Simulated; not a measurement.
We look at the adsorption energy of N2 on slab B, per molecule. Reaction: cell B + N2 (gas) → cell A. A negative value means that the right-hand side lies lower.

Cell A: a slab of VN (rock salt, Fm-3m) cut along (100), 65 atoms, square cell of 8.23 Å (67.8 Å²), symmetry P4mm within 0.02 Å, 7.6 Å thick under 16 Å of vacuum, in-plane vectors held at the crystal's; planes from bottom to top: V8N8 × 4 | N, its two faces unlike (dipole correction applied); added, foreign or displaced atoms, above the top plane: N bound to 1 N at 1.25 Å; partly filled levels (a metallic host or states in the gap) with PBE; against B it holds N2 more, on a cell with 16 atoms a plane; spin state with PBE: no moments, k-point mesh 3×3×1.
```yaml
crystal:
  lattice:
    - [8.23438, 0.00000, 0.00000]
    - [0.00000, 8.23438, 0.00000]
    - [0.00000, 0.00000, 23.47175]
  atoms:
    - { symbol: V, position: [0.99747, 0.99747, 0.34520] }
    - { symbol: N, position: [0.25000, 0.00017, 0.33448] }
    - { symbol: V, position: [0.99996, 0.25000, 0.42226] }
    - { symbol: N, position: [0.25000, 0.25000, 0.43010] }
    - { symbol: V, position: [0.25000, 0.99996, 0.42226] }
    - { symbol: N, position: [0.00014, 0.00014, 0.42876] }
    - { symbol: V, position: [0.25000, 0.25000, 0.34611] }
    - { symbol: N, position: [0.00017, 0.25000, 0.33448] }
    - { symbol: V, position: [0.00017, 0.00017, 0.52269] }
    - { symbol: N, position: [0.25000, 0.99956, 0.51735] }
    - { symbol: V, position: [0.97357, 0.25000, 0.60004] }
    - { symbol: V, position: [0.25000, 0.97357, 0.60004] }
    - { symbol: N, position: [0.00314, 0.00314, 0.61030] }
    - { symbol: V, position: [0.25000, 0.25000, 0.52491] }
    - { symbol: N, position: [0.99956, 0.25000, 0.51735] }
    - { symbol: V, position: [0.99747, 0.50253, 0.34520] }
    - { symbol: N, position: [0.25000, 0.49983, 0.33448] }
    - { symbol: V, position: [0.99975, 0.75000, 0.42252] }
    - { symbol: N, position: [0.25000, 0.75000, 0.42936] }
    - { symbol: V, position: [0.25000, 0.50004, 0.42226] }
    - { symbol: N, position: [0.00014, 0.49986, 0.42876] }
    - { symbol: V, position: [0.25000, 0.75000, 0.34546] }
    - { symbol: N, position: [0.00018, 0.75000, 0.33353] }
    - { symbol: V, position: [0.00017, 0.49983, 0.52269] }
    - { symbol: N, position: [0.25000, 0.50044, 0.51735] }
    - { symbol: V, position: [0.99715, 0.75000, 0.59952] }
    - { symbol: N, position: [0.25000, 0.75000, 0.61426] }
    - { symbol: V, position: [0.25000, 0.52643, 0.60004] }
    - { symbol: N, position: [0.00314, 0.49686, 0.61030] }
    - { symbol: V, position: [0.25000, 0.75000, 0.52125] }
    - { symbol: N, position: [0.99979, 0.75000, 0.51586] }
    - { symbol: V, position: [0.50253, 0.99747, 0.34520] }
    - { symbol: N, position: [0.75000, 0.00018, 0.33353] }
    - { symbol: V, position: [0.50004, 0.25000, 0.42226] }
    - { symbol: N, position: [0.75000, 0.25000, 0.42936] }
    - { symbol: V, position: [0.75000, 0.99975, 0.42252] }
    - { symbol: N, position: [0.49986, 0.00014, 0.42876] }
    - { symbol: V, position: [0.75000, 0.25000, 0.34546] }
    - { symbol: N, position: [0.49983, 0.25000, 0.33448] }
    - { symbol: V, position: [0.49983, 0.00017, 0.52269] }
    - { symbol: N, position: [0.75000, 0.99979, 0.51586] }
    - { symbol: V, position: [0.52643, 0.25000, 0.60004] }
    - { symbol: N, position: [0.75000, 0.25000, 0.61426] }
    - { symbol: V, position: [0.75000, 0.99715, 0.59952] }
    - { symbol: N, position: [0.49686, 0.00314, 0.61030] }
    - { symbol: V, position: [0.75000, 0.25000, 0.52125] }
    - { symbol: N, position: [0.50044, 0.25000, 0.51735] }
    - { symbol: V, position: [0.50253, 0.50253, 0.34520] }
    - { symbol: N, position: [0.75000, 0.49982, 0.33353] }
    - { symbol: V, position: [0.50025, 0.75000, 0.42252] }
    - { symbol: N, position: [0.75000, 0.75000, 0.42840] }
    - { symbol: V, position: [0.75000, 0.50025, 0.42252] }
    - { symbol: N, position: [0.49986, 0.49986, 0.42876] }
    - { symbol: V, position: [0.75000, 0.75000, 0.34477] }
    - { symbol: N, position: [0.49982, 0.75000, 0.33353] }
    - { symbol: V, position: [0.49983, 0.49983, 0.52269] }
    - { symbol: N, position: [0.75000, 0.50021, 0.51586] }
    - { symbol: V, position: [0.50285, 0.75000, 0.59952] }
    - { symbol: N, position: [0.75000, 0.75000, 0.61021] }
    - { symbol: V, position: [0.75000, 0.50285, 0.59952] }
    - { symbol: N, position: [0.49686, 0.49686, 0.61030] }
    - { symbol: V, position: [0.75000, 0.75000, 0.52143] }
    - { symbol: N, position: [0.50021, 0.75000, 0.51586] }
    - { symbol: N, position: [0.25000, 0.25000, 0.60439] }
    - { symbol: N, position: [0.25000, 0.25000, 0.65767] }
```

Cell B: a slab of VN (rock salt, Fm-3m) cut along (100), 63 atoms, square cell of 8.23 Å (67.8 Å²), symmetry P4mm within 0.02 Å, 6.6 Å thick under 16 Å of vacuum, in-plane vectors held at the crystal's; planes from bottom to top: V8N8 × 3 | V8N7; N missing from the crystal's sites; partly filled levels (a metallic host or states in the gap) with PBE; spin state with PBE: no moments, k-point mesh 3×3×1.
```xyz
63
Lattice="8.2344 0.0000 0.0000 0.0000 8.2344 0.0000 0.0000 0.0000 22.1758" Properties=species:S:1:pos:R:3 pbc="T T T"
V     -0.0106    -0.0106     8.1126
N      2.0586    -0.0029     7.8670
V     -0.0388     2.0586     9.9519
N      2.0586     2.0586    10.0106
V      2.0586    -0.0388     9.9519
N     -0.0011    -0.0011    10.0748
V      2.0586     2.0586     8.1170
N     -0.0029     2.0586     7.8670
V      0.0200     0.0200    12.2648
N      2.0586     0.0090    12.1415
V     -0.1971     2.0586    14.0610
V      2.0586    -0.1971    14.0610
N      0.0509     0.0509    14.3541
V      2.0586     2.0586    11.9279
N      0.0090     2.0586    12.1415
V     -0.0106     4.1278     8.1126
N      2.0586     4.1201     7.8670
V     -0.0118     6.1758     9.9192
N      2.0586     6.1758    10.0621
V      2.0586     4.1560     9.9519
N     -0.0011     4.1183    10.0748
V      2.0586     6.1758     8.1024
N     -0.0007     6.1758     7.8351
V      0.0200     4.0972    12.2648
N      2.0586     4.1082    12.1415
V     -0.0020     6.1758    14.0735
N      2.0586     6.1758    14.3936
V      2.0586     4.3143    14.0610
N      0.0509     4.0662    14.3541
V      2.0586     6.1758    12.2241
N     -0.0025     6.1758    12.1213
V      4.1278    -0.0106     8.1126
N      6.1758    -0.0007     7.8351
V      4.1560     2.0586     9.9519
N      6.1758     2.0586    10.0621
V      6.1758    -0.0118     9.9192
N      4.1183    -0.0011    10.0748
V      6.1758     2.0586     8.1024
N      4.1201     2.0586     7.8670
V      4.0972     0.0200    12.2648
N      6.1758    -0.0025    12.1213
V      4.3143     2.0586    14.0610
N      6.1758     2.0586    14.3936
V      6.1758    -0.0020    14.0735
N      4.0662     0.0509    14.3541
V      6.1758     2.0586    12.2241
N      4.1082     2.0586    12.1415
V      4.1278     4.1278     8.1126
N      6.1758     4.1179     7.8351
V      4.1290     6.1758     9.9192
N      6.1758     6.1758    10.0582
V      6.1758     4.1290     9.9192
N      4.1183     4.1183    10.0748
V      6.1758     6.1758     8.0916
N      4.1179     6.1758     7.8351
V      4.0972     4.0972    12.2648
N      6.1758     4.1197    12.1213
V      4.1192     6.1758    14.0735
N      6.1758     6.1758    14.3286
V      6.1758     4.1192    14.0735
N      4.0662     4.0662    14.3541
V      6.1758     6.1758    12.2439
N      4.1197     6.1758    12.1213
```

Reference: an isolated N2 molecule (singlet) in a box of 11 × 11 × 13 Å.

Plane-wave PAW calculations with the program, its PAW set soft_1, cutoff 420 eV. The structures are at rest with PBE, within the held lattices. Neutral cells; Fermi-Dirac smearing of at most 0.05 eV in the solids, energies taken to zero width. Larger cells are relaxed from a start prepared with the learned potential CHGNet, on a coarser mesh till forces fall under 0.03 eV/Å, which some starts already meet. A dispersion term (D3(BJ), or D4 for r2SCAN) was computed beside these levels and is taken off wherever the name lacks it. Static lattices, no vibrational contributions. No structure search was made; lower ones may exist. No Hubbard U is applied. No correction for cell size. Cell A has symmetry P4mm within 0.02 Å and got no random move, so less symmetric positions, which may lie lower, weren't tried. Cell B has symmetry P4mm within 0.02 Å and got no random move, so less symmetric positions, which may lie lower, weren't tried.

Problem. What value does PBE give?

Solution. -0.02 eV, for cell B + N2 (gas) → cell A.
